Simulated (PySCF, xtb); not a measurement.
Homolysis of single bonds, series Si Br-H. Isolated molecules, 0 K electronic values unless said otherwise. Strings in code marks are SMILES.

Quantity: homolytic bond dissociation enthalpy at 298 K (no spin–orbit term), in kcal/mol. Thermal and zero-point terms are GFN2-xTB rigid-rotor harmonic values (xtb).

A: Br–Si bond of `Br[SiH](Br)Br`, giving `Br[SiH]Br` and `[Br]`
B: Br–Si bond of `Br[Si](Br)(Br)Br`, giving `Br[Si](Br)Br` and `[Br]`
C: Br–Si bond of `Br[SiH2]Br`, giving `[Br]` and `[SiH2]Br`

Task: Put the candidates in order of homolytic bond dissociation enthalpy at 298 K (no spin–orbit term), lowest first, for B3LYP/3-21G // B3LYP-D3(BJ)/def2-TZVP (PySCF).

Result: B (66.0 kcal/mol), A (69.4 kcal/mol), C (72.3 kcal/mol)
